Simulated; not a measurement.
Vertical singlet–triplet gap (eV) of eight compounds of closed-shell metals: PBE beside CAM-B3LYP, computed with an electronic-structure code for isolated molecules in the bases named; differences from unrounded values. The eight are the first of their class met in an unordered collection, after screening for sound electronic states; none was chosen by its value. Functionals give these values as differences of separate SCF runs (ΔSCF), EOM-CCSD as a root; each molecule has one DFT geometry for both levels.

```tsv
molecule	basis	CAM-B3LYP	PBE	difference
CH₆AlAsO, SMILES C[O][AlH][AsH2]	def2-SVPD	4.73	4.20	-0.53
AlCl2GeH3, SMILES [Cl][Al]([Cl])[GeH3]	def2-SVPD	4.81	4.34	-0.47
Al(H)(Me)(Et) (C₃H₉Al), SMILES C[CH2][AlH][CH3]	def2-SVPD	5.04	4.42	-0.62
Ga(F)(NH2)2 (FGaH₄N₂), SMILES [NH2][Ga]([NH2])[F]	def2-SVPD	5.42	4.58	-0.84
Al(F)2(Cl)(SH2) (AlClF₂H₂S), SMILES S.[F][Al]([F])[Cl] (of its parts, which are bonded in the computed structure), neutral, multiplicity 1	def2-SVPD	6.77	6.28	-0.50
Ga(H)(OH)2(PH3) (GaH6O2P), SMILES P.[OH][GaH][OH] (of its parts, which are bonded in the computed structure), neutral, multiplicity 1	def2-SVPD	6.08	5.27	-0.81
Zn(Et)(SiH3) (C₂H₈SiZn), SMILES C[CH2][Zn][SiH3]	def2-SVPD	4.43	3.99	-0.44
H5NOSiZn, SMILES [NH2][Zn][O][SiH3]	def2-SVPD	4.76	4.29	-0.47
```

PBE lies below CAM-B3LYP in 8 and above it in 0 of the eight; the mean signed difference is -0.58 and the largest -0.84 eV.
